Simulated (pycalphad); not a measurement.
An equivalent pycalphad script:

```python
from pycalphad import Database, equilibrium, calculate, variables as v
import numpy as np
db = Database('COST507.tdb')
comps = ['AL', 'ZR', 'VA']
phases = ['AL2ZR', 'AL2ZR3', 'AL3ZR', 'AL3ZR2', 'AL3ZR5', 'AL4ZR5', 'ALZR', 'ALZR2', 'ALZR3', 'BCC_A2', 'FCC_A1', 'HCP_A3', 'LIQUID', 'OMEGA']
eq = equilibrium(db, comps, phases, {v.X('ZR'): 0.741, v.T: np.arange(2350, 499, -40), v.P: 101325, v.N: 1}, output=['HM', 'SM'])
```

Source of the numbers: pycalphad with the COST 507 light-alloy database (1999); pressure 1 atm. The data set is of 1999 and partly superseded. Phase fractions are per mole of atoms. Diffusion is slow at the low end, where real alloys seldom reach equilibrium.

Results at three of the temperatures:

```
T = 1510.00 K, P = 101325 Pa, N = 1 mol of atoms
G = -110506 J/mol, H = 15126 J/mol, S = 83.20 J/(mol K)  (SER reference)
chemical potentials (J/mol): Al -142455, Zr -99338
phase             fraction      x(Al)      x(Zr)
BCC_A2              0.5346     0.1943     0.8057
ALZR2               0.4654     0.3333     0.6667
```

```
T = 750.00 K, P = 101325 Pa, N = 1 mol of atoms
G = -57242 J/mol, H = -14982 J/mol, S = 56.35 J/(mol K)  (SER reference)
chemical potentials (J/mol): Al -105923, Zr -40226
phase             fraction      x(Al)      x(Zr)
ALZR3               0.8920     0.2500     0.7500
ALZR2               0.1080     0.3333     0.6667
```

```
T = 710.00 K, P = 101325 Pa, N = 1 mol of atoms
G = -55021 J/mol, H = -16191 J/mol, S = 54.69 J/(mol K)  (SER reference)
chemical potentials (J/mol): Al -104150, Zr -37849
phase             fraction      x(Al)      x(Zr)
ALZR3               0.8920     0.2500     0.7500
ALZR2               0.1080     0.3333     0.6667
```

Changes of the phase set, refined by bisection:

| T (K) | phases above | phases below |
|---|---|---|
| 1717.1 | LIQUID | BCC_A2 + LIQUID |
| 1648.7 | BCC_A2 + LIQUID | AL3ZR5 + BCC_A2 |
| 1524.3 | AL3ZR5 + BCC_A2 | ALZR2 + BCC_A2 |
| 1252.4 | ALZR2 + BCC_A2 | ALZR2 + ALZR3 |

Database names, with the compositions (at.%) that they take in these runs: AL3ZR5: Zr 62 Al 38; ALZR2: Zr 67 Al 33; ALZR3: Zr 75 Al 25. BCC_A2 is bcc.
